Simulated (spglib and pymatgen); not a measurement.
**Sr(NO₃)₂: a form to analyse**

Sr(NO₃)₂: cubic, a = 7.7554 Å, b = 7.7554 Å, c = 7.7554 Å, α = 90.00°, β = 90.00°, γ = 90.00°.

Task: Compute d for (232) and (123) and their interplanar angle.

Result: d(232) = 1.881 Å, d(123) = 2.073 Å, angle between normals 24.8°; both lie in the zone [5 -4 1].

Task: Compute d for (-2 3 0) and (3 -1 2) and their interplanar angle.

Result: d(-2 3 0) = 2.151 Å, d(3 -1 2) = 2.073 Å, angle between normals 131.8°; both lie in the zone [6 4 -7].

Task: Compute d for (3 1 -2) and (211) and their interplanar angle.

Result: d(3 1 -2) = 2.073 Å, d(211) = 3.166 Å, angle between normals 56.9°; both lie in the zone [3 -7 1].

Structure: Materials Project mp-4157, relaxed with DFT. Analysis: spglib and pymatgen, 0.01 Å.
